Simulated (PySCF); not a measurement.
Gas-phase reaction: 3 Br₂ + 2 AlClF₂ → 2 AlBr₃ + Cl₂ + 4 F

Method: PySCF energies (xtb for GFN2) plus ideal-gas RRHO corrections (1 bar). Table values come from the NASA 1993 polynomials. After a fit of one offset per element over all species, the range-separated, M06-2X, PBE0/def2-QZVP and CCSD(T)/def2-TZVPP enthalpies, where run, lie to one side of the table for AlBr₃ (-15 kJ/mol): a fault of the table's entry, another state or a shared error of the levels is possible; this was not checked at source. † marks an energy on the PBE0/def2-TZVP geometry and frequencies; other levels use their own. 6-31G* has spherical d functions here. Open shells (unrestricted): F (multiplicity 2, electronic degeneracy 6); the rest are closed-shell singlets. GFN2 has no spin-polarisation term. Spin-orbit splitting is ignored; it lowers the true energy and changes the entropy of F. B3LYP is the form with VWN-RPA correlation. Br: all electrons, no relativistic terms. The harmonic model lacks anharmonicity and excited electronic states, which grow with temperature; levels with a mode under 35 cm⁻¹ are left out. Soft modes under 120 cm⁻¹ make the harmonic entropy rough for AlBr₃. The table's entry may be an old estimate for AlClF₂, AlBr₃ (not checked at source).

ΔH° and ΔS° at 298 K: table 1402 kJ, 225 J/K; B3LYP/6-31G* 1379 kJ, 228 J/K; GFN2-xTB 1470 kJ, 223 J/K; HF/6-31G* 804 kJ, 229 J/K; M06-2X/def2-TZVP† 1358 kJ, 229 J/K.

Q: With the heat capacities included, give log10 K at 500, 1000, 1600, 1800, 2500 K for each.

A: 
| T (K) | table | B3LYP/6-31G* | GFN2-xTB | HF/6-31G* | M06-2X/def2-TZVP† |
|---|---|---|---|---|---|
| 500 | -134.5 | -132.0 | -141.8 | -71.8 | -129.8 |
| 1000 | -60.8 | -59.5 | -64.7 | -29.4 | -58.4 |
| 1600 | -33.0 | -32.2 | -35.6 | -13.3 | -31.5 |
| 1800 | -27.8 | -27.1 | -30.2 | -10.4 | -26.5 |
| 2500 | -16.2 | -15.7 | -18.1 | -3.6 | -15.3 |
Ten kJ in ΔG° is worth 1.04 decades in K at 500 K and 0.21 at 2500 K. Holding ΔH° and ΔS° at their 298 K values would give -17.6 (table), -16.9 (B3LYP/6-31G*), -19.1 (GFN2-xTB) at 2500 K.
